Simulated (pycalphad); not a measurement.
All values are pycalphad results on the COST 507 light-alloy database (1999) (1 atm), not direct measurements. The data set is of 1999 and partly superseded. Amounts are mole fractions of atoms.

### Question
Give the equilibrium state of Al-2.591Li-1.556Cu (wt.%) at 352 °C.

### Answer
FCC_A1, fraction 0.899, with 1.7 Li, 0.06 Cu wt.%; ALCULI_T2, fraction 0.055, with 9.0 Li, 28.4 Cu wt.%; ALLI, fraction 0.046, with 18.4 Li, no Cu wt.%.

### Question
Give the equilibrium state of Al-2.591Li-1.556Cu (wt.%) at 427 °C.

### Answer
```
T = 700.00 K, P = 101325 Pa, N = 1 mol of atoms
G = -28697 J/mol, H = 8072 J/mol, S = 52.53 J/(mol K)  (SER reference)
chemical potentials (J/mol): Al -25430, Li -56179, Cu -83696
phase             fraction      x(Al)      x(Li)      x(Cu)
FCC_A1              0.9502     0.9166     0.0827   0.000755
ALCULI_T2           0.0498     0.5700     0.3200     0.1100
```

Database names, with the compositions (at.%) that they take in these runs: ALCULI_T2: Al 57 Li 32 Cu 11; ALLI: Al 53 Li 47. FCC_A1 is fcc. An entry "none" or "no" means that the model of the phase leaves that element out.
